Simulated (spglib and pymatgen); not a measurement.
YSiOs2C: a form to analyse

Space group Cmcm (No. 63); a = 3.8798 Å, b = 11.1254 Å, c = 7.1541 Å, α = β = γ = 90.00°

```json
[
 {"atom": "Y", "site": "4c", "symmetry": "m2m", "x": "0.0000", "y": "0.5463", "z": "0.2500"},
 {"atom": "Si", "site": "4c", "symmetry": "m2m", "x": "0.0000", "y": "0.2669", "z": "0.2500"},
 {"atom": "Os", "site": "8f", "symmetry": "m..", "x": "0.0000", "y": "0.1654", "z": "0.5591"},
 {"atom": "C", "site": "4a", "symmetry": "2/m..", "x": "0.0000", "y": "0.0000", "z": "0.0000"}
]
```

Question: Which lines does a powder of this crystal give with Cu Kα1 radiation (λ = 1.54056 Å)?

Answer: Simulated powder pattern, Cu Kα1, λ = 1.54056 Å (kinematic, ideal powder, no thermal factors, no anomalous dispersion; the 30 strongest lines at most, above 1 %, up to 2θ = 90°):

| 2θ (°) | d (Å) | I/Imax (%) | hkl |
|---|---|---|---|
| 15.92 | 5.563 | 26 | (020) |
| 20.20 | 4.391 | 11 | (021) |
| 24.28 | 3.663 | 16 | (110) |
| 24.87 | 3.577 | 17 | (002) |
| 27.33 | 3.261 | 25 | (111) |
| 29.67 | 3.009 | 23 | (022) |
| 33.40 | 2.681 | 100 | (130) |
| 34.57 | 2.592 | 24 | (041) |
| 35.03 | 2.559 | 59 | (112) |
| 35.74 | 2.510 | 9.6 | (131) |
| 41.07 | 2.196 | 13 | (042) |
| 41.15 | 2.192 | 38 | (023) |
| 42.09 | 2.145 | 30 | (132) |
| 45.34 | 1.999 | 44 | (113) |
| 46.79 | 1.940 | 29 | (200) |
| 49.09 | 1.854 | 12 | (060) |
| 53.93 | 1.699 | 8.0 | (152) |
| 55.80 | 1.646 | 14 | (062) |
| 56.39 | 1.630 | 8.1 | (222) |
| 59.46 | 1.553 | 9.9 | (241) |
| 61.78 | 1.500 | 27 | (153) |
| 64.05 | 1.453 | 21 | (223) |
| 64.65 | 1.441 | 8.1 | (171) |
| 70.15 | 1.340 | 8.6 | (260) |
| 70.61 | 1.333 | 13 | (115) |
| 74.52 | 1.272 | 9.6 | (045) |
| 75.71 | 1.255 | 12 | (262) |
| 78.22 | 1.221 | 9.3 | (330) |
| 79.76 | 1.201 | 7.6 | (083) |
| 87.03 | 1.119 | 8.8 | (192) |

The structure is the DFT-relaxed one (GGA, GGA+U or r2SCAN) of Materials Project entry mp-1205527. Analysis: spglib and pymatgen, 0.01 Å.
